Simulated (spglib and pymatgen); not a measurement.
```
SrNiF4
1.0
    2.01078    -7.26206     0.00000
    2.01078     7.26206     0.00000
    0.00000     0.00000     5.64858
Sr Ni F
2 2 8
Direct
  0.65582   0.34418   0.12553
  0.34418   0.65582   0.62553
  0.91327   0.08673   0.17923
  0.08673   0.91327   0.67923
  0.83746   0.16254   0.88845
  0.16254   0.83746   0.38845
  0.96506   0.03494   0.51720
  0.03494   0.96506   0.01720
  0.41538   0.58462   0.19851
  0.58462   0.41538   0.69851
  0.79621   0.20379   0.37500
  0.20379   0.79621   0.87500
```

### Question
Give the reciprocal lattice vectors (with 2π) and the volume of the Brillouin zone.

### Answer
rows in 1/Å:
```
 1.5624  -0.4326   0.0000
 1.5624   0.4326   0.0000
 0.0000   0.0000   1.1123
```

Zone volume 1.504 Å⁻³.

### Question
How many irreducible k-points remain of a Γ-centred 11×11×8 mesh, with time reversal?

### Answer
180 of 968.

Coordinates from mp-1208631 of the Materials Project (computed, not measured). By spglib and pymatgen, symprec 0.01 Å.
